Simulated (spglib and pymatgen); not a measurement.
```cif
data_Cl24Cs8K4Mo4
_chemical_formula_sum 'K4 Cs8 Mo4 Cl24'
_space_group_name_H-M_alt 'Fm-3m'
_space_group_IT_number 225
_space_group_name_Hall '-F 4 2 3'
_cell_length_a 10.99406
_cell_length_b 10.99406
_cell_length_c 10.99406
_cell_angle_alpha 90.000
_cell_angle_beta 90.000
_cell_angle_gamma 90.000
loop_
_atom_site_label
_atom_site_type_symbol
_atom_site_symmetry_multiplicity
_atom_site_Wyckoff_symbol
_atom_site_fract_x
_atom_site_fract_y
_atom_site_fract_z
_atom_site_occupancy
K1 K 4 b 0.50000 0.50000 0.50000 1
Cs1 Cs 8 c 0.25000 0.25000 0.25000 1
Mo1 Mo 4 a 0.00000 0.00000 0.00000 1
Cl1 Cl 24 e 0.00000 0.00000 0.22435 1
```

Task: What layers does a cut along (111) meet, and what is the surface unit cell?

Result: Surface mesh 7.774 Å × 7.774 Å, angle 120.0°, area 52.34 Å². The stacking repeats (up to a lateral shift) every 6.347 Å. Layers (atoms within 0.1 Å grouped), per mesh:

```csv
layer,height (Å),atoms,gap to next (Å)
1,0.00,Cs,0.16
2,0.16,Cl3,1.42
3,1.59,Mo,1.42
4,3.01,Cl3,0.16
5,3.17,Cs,1.59
6,4.76,K,1.59
```

Structure: Materials Project mp-1111876, relaxed with DFT. Analysis: spglib and pymatgen, 0.01 Å.
